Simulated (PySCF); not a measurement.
dichlorodifluoromethane (CCl2F2), singlet, geometry from GFN2-xTB; PySCF with R2SCAN/6-31G.

Input for PySCF:
```python
from pyscf import gto, scf, dft

mol = gto.M(
    atom='''
F    -0.07568153   -1.18441871   -1.00793111
C    -0.02772612   -0.33888056    0.01794289
F    -0.10865886   -1.06866927    1.12722657
Cl   -1.40522901    0.77404077   -0.06366532
Cl    1.51260667    0.53837542   -0.00582389
''',
    basis='6-31g',
    verbose=4,
    symmetry=True,
    symmetry_subgroup='Cs',
)

mf = dft.RKS(mol)
mf.xc = 'r2scan'
mf.kernel()
mf.analyze()
```

What the program printed (banner, timings and long lists left out):

```
PySCF version 2.14.0

[INPUT] verbose = 4
[INPUT] num. atoms = 5
[INPUT] num. electrons = 58
[INPUT] charge = 0
[INPUT] spin (= nelec alpha-beta = 2S) = 0
[INPUT] symmetry True subgroup Cs
[INPUT] Mole.unit = angstrom
[INPUT] Symbol           X                Y                Z      unit          X                Y                Z       unit  Magmom
[INPUT]  1 F     -0.075681530000  -1.184418710000  -1.007931110000 AA   -0.143017364388  -2.238226978711  -1.904713750329 Bohr   0.0
[INPUT]  2 C     -0.027726120000  -0.338880560000   0.017942890000 AA   -0.052394773297  -0.640391447339   0.033907147983 Bohr   0.0
[INPUT]  3 F     -0.108658860000  -1.068669270000   1.127226570000 AA   -0.205335486407  -2.019492238039   2.130149497633 Bohr   0.0
[INPUT]  4 Cl    -1.405229010000   0.774040770000  -0.063665320000 AA   -2.655497971194   1.462725064547  -0.120310018433 Bohr   0.0
[INPUT]  5 Cl     1.512606670000   0.538375420000  -0.005823890000 AA    2.858412340490   1.017382095998  -0.011005557080 Bohr   0.0

nuclear repulsion = 303.208365064449
point group symmetry = C2v, use subgroup Cs
symmetry origin: [-3.25814839e-10  1.62907444e-09 -2.93233361e-09]
symmetry axis x: [ 0.081431    0.99528485 -0.05269788]
symmetry axis y: [-0.01542044  0.05412527  0.99841508]
symmetry axis z: [ 0.99655968 -0.08048931  0.0197552 ]
num. orbitals of irrep A' = 34
num. orbitals of irrep A" = 19
number of shells = 29
number of NR pGTOs = 158
number of NR cGTOs = 53
basis = 6-31g
ecp = {}

******** <class 'pyscf.dft.rks_symm.SymAdaptedRKS'> ********
method = SymAdaptedRKS
initial guess = minao
damping factor = 0
level_shift factor = 0
DIIS = <class 'pyscf.scf.diis.CDIIS'>
diis_start_cycle = 1
diis_space = 8
diis_damp = 0
SCF conv_tol = 1e-09
SCF conv_tol_grad = None
SCF max_cycles = 50
direct_scf = True
direct_scf_tol = 1e-13
XC library pyscf.dft.libxc version 7.1.2
    S. Lehtola, C. Steigemann, M. J. T. Oliveira, and M. A. L. Marques,  SoftwareX 7, 1–5 (2018)
XC functionals = r2scan
    J. W. Furness, A. D. Kaplan, J. Ning, J. P. Perdew, and J. Sun,  J. Phys. Chem. Lett. 11, 8208–8215 (2020)
    J. W. Furness, A. D. Kaplan, J. Ning, J. P. Perdew, and J. Sun,  J. Phys. Chem. Lett. 11, 9248–9248 (2020)
    J. W. Furness, A. D. Kaplan, J. Ning, J. P. Perdew, and J. Sun,  J. Phys. Chem. Lett. 11, 8208–8215 (2020)
    J. W. Furness, A. D. Kaplan, J. Ning, J. P. Perdew, and J. Sun,  J. Phys. Chem. Lett. 11, 9248–9248 (2020)
radial grids:
    Treutler-Ahlrichs [JCP 102, 346 (1995); DOI:10.1063/1.469408] (M4) radial grids

becke partition: Becke, JCP 88, 2547 (1988); DOI:10.1063/1.454033
pruning grids: <function nwchem_prune>
grids dens level: 3
symmetrized grids: True
atomic radii adjust function: <function treutler_atomic_radii_adjust>
small_rho_cutoff = 0
Freeze 0 electrons in irreps []
    58 free electrons in irreps A' A"
Set gradient conv threshold to 3.16228e-05
Initial guess from minao.
tot grids = 80408
init E= -1158.60780033938
HOMO (A") = -0.331967445709594  LUMO (A') = -0.0193212954624902  gap/eV = 8.50754
cycle= 1 E= -1157.69140365487  delta_E= 0.916  |g|= 0.868  |ddm|= 2.52
HOMO (A") = -0.309164696164893  LUMO (A') = -0.14859848600332  gap/eV = 4.36923
cycle= 2 E= -1157.23175994407  delta_E= 0.46  |g|= 1.76  |ddm|=  2.2
HOMO (A") = -0.308723957330443  LUMO (A') = -0.0646023666210138  gap/eV = 6.64289
cycle= 3 E= -1157.86834956204  delta_E= -0.637  |g|= 0.0471  |ddm|= 1.39
HOMO (A") = -0.316110400398601  LUMO (A') = -0.072619961045739  gap/eV = 6.62571
cycle= 4 E= -1157.86862909376  delta_E= -0.00028  |g|= 0.0206  |ddm|= 0.0569
HOMO (A") = -0.314111144625221  LUMO (A') = -0.0686840832592543  gap/eV = 6.67841
cycle= 5 E= -1157.86873114046  delta_E= -0.000102  |g|= 0.00677  |ddm|= 0.031
HOMO (A") = -0.313498749206687  LUMO (A') = -0.0684626751011761  gap/eV = 6.66777
cycle= 6 E= -1157.86874281443  delta_E= -1.17e-05  |g|= 0.000415  |ddm|= 0.00945
HOMO (A") = -0.313596376220027  LUMO (A') = -0.068559396631545  gap/eV = 6.66780
cycle= 7 E= -1157.86874286036  delta_E= -4.59e-08  |g|= 8.38e-05  |ddm|= 0.000933
HOMO (A") = -0.313595764673484  LUMO (A') = -0.0685528442201742  gap/eV = 6.66796
cycle= 8 E= -1157.86874286302  delta_E= -2.66e-09  |g|= 3.59e-06  |ddm|= 0.00021
HOMO (A") = -0.31359593932817  LUMO (A') = -0.0685527219907671  gap/eV = 6.66797
cycle= 9 E= -1157.86874286303  delta_E= -4.55e-12  |g|= 1.35e-06  |ddm|= 5.01e-06
HOMO (A") = -0.313595910401975  LUMO (A') = -0.0685526364834281  gap/eV = 6.66797
Extra cycle  E= -1157.86874286303  delta_E= 1.82e-12  |g|= 2.5e-06  |ddm|= 2.81e-06
converged SCF energy = -1157.86874286303
**** SCF Summaries ****
Total Energy =                       -1157.868742863026910
Nuclear Repulsion Energy =             303.208365064449026
One-electron Energy =                -2202.754664674459036
Two-electron Energy =                  741.677556746982987
Two-electron Coulomb Energy =          824.405238347354270
DFT Exchange-Correlation Energy =      -82.727681600371284
HOMO-LUMO gap [eV] =                     6.667967118202188
Wave-function symmetry = A'
occupancy for each irrep:     A'   A"
                              18   11
**** MO energy ****
MO #1 (A" #1), energy= -101.23112868675 occ= 2
MO #2 (A' #1), energy= -101.231107684188 occ= 2
MO #3 (A' #2), energy= -24.5755835696572 occ= 2
MO #4 (A' #3), energy= -24.5755579607819 occ= 2
MO #5 (A' #4), energy= -10.3525332403561 occ= 2
MO #6 (A" #2), energy= -9.41243152618056 occ= 2
MO #7 (A' #5), energy= -9.41239494018063 occ= 2
MO #8 (A' #6), energy= -7.15969294403728 occ= 2
MO #9 (A" #3), energy= -7.15967485677963 occ= 2
MO #10 (A" #4), energy= -7.14625960277881 occ= 2
MO #11 (A' #7), energy= -7.14624987707796 occ= 2
MO #12 (A" #5), energy= -7.14615186564367 occ= 2
MO #13 (A' #8), energy= -7.14614426760746 occ= 2
MO #14 (A' #9), energy= -1.31331806590822 occ= 2
MO #15 (A' #10), energy= -1.23725890481585 occ= 2
MO #16 (A' #11), energy= -0.907304468834781 occ= 2
MO #17 (A" #6), energy= -0.846751242250644 occ= 2
MO #18 (A' #12), energy= -0.664828936842054 occ= 2
MO #19 (A' #13), energy= -0.580976307083647 occ= 2
MO #20 (A' #14), energy= -0.553779121050625 occ= 2
MO #21 (A" #7), energy= -0.548984920842618 occ= 2
MO #22 (A" #8), energy= -0.437610911590941 occ= 2
MO #23 (A' #15), energy= -0.433822114928781 occ= 2
MO #24 (A' #16), energy= -0.415839505661547 occ= 2
MO #25 (A" #9), energy= -0.381093050890764 occ= 2
MO #26 (A' #17), energy= -0.354592248914836 occ= 2
MO #27 (A' #18), energy= -0.340495265771671 occ= 2
MO #28 (A" #10), energy= -0.324199960202304 occ= 2
MO #29 (A" #11), energy= -0.313595910401975 occ= 2
MO #30 (A' #19), energy= -0.0685526364834281 occ= 0
MO #31 (A" #12), energy= -0.0111062598302063 occ= 0
MO #32 (A' #20), energy= 0.0703476246692731 occ= 0
MO #33 (A' #21), energy= 0.109798732299463 occ= 0
MO #34 (A' #22), energy= 0.297729650991586 occ= 0
MO #35 (A" #13), energy= 0.384753773926299 occ= 0
MO #36 (A' #23), energy= 0.410830026692696 occ= 0
MO #37 (A' #24), energy= 0.417813402540783 occ= 0
 ** Mulliken pop on meta-lowdin orthogonal AOs  **
 ** Mulliken pop  **
 ** Mulliken atomic charges  **
charge of    0F =     -0.20049
charge of    1C =      0.44462
charge of    2F =     -0.20049
charge of    3Cl =     -0.02182
charge of    4Cl =     -0.02182
Dipole moment(X, Y, Z, Debye):  0.02645,  0.32325, -0.01716
```
